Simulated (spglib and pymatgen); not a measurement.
Simulated powder pattern, Co Kα, λ = 1.79026 Å (kinematic, ideal powder, no thermal factors, no anomalous dispersion; the 14 strongest lines at most, above 1 %, up to 2θ = 90°):

```tsv
2θ (°)	I/Imax (%)
22.94	66
23.40	27
23.46	35
26.77	100
26.97	47
37.59	50
38.32	98
38.40	97
38.83	46
55.16	55
55.60	29
69.06	21
69.92	23
70.08	22
```

Question: Which structure gives this pattern?
(A) Ca2FeMoO6, P2₁/c (No. 14), a = 5.4576 Å, b = 5.5972 Å, c = 9.5022 Å, α = γ = 90.00°, β = 124.52°
(B) Sr2CaReO6, P2₁/c (No. 14), a = 5.8366 Å, b = 5.9005 Å, c = 10.0994 Å, α = γ = 90.00°, β = 125.10°
(C) Ca2FeOsO6, P2₁/c (No. 14), a = 5.4497 Å, b = 5.5824 Å, c = 9.4864 Å, α = γ = 90.00°, β = 125.04°
(D) Ca2FeReO6, P2₁/c (No. 14), a = 5.3851 Å, b = 5.5565 Å, c = 9.3656 Å, α = γ = 90.00°, β = 124.94°

Answer: D, Ca2FeReO6, P2₁/c (No. 14), a = 5.3851 Å, b = 5.5565 Å, c = 9.3656 Å, α = γ = 90.00°, β = 124.94°

Other candidates: Sr2CaReO6, DFT-relaxed, Materials Project mp-1188807; Ca2FeMoO6, DFT-relaxed, Materials Project mp-18783; Ca2FeOsO6, DFT-relaxed, Materials Project mp-1105304.

Coordinates from mp-31763 of the Materials Project (computed, not measured). (spglib and pymatgen; tolerance 0.01 Å.)
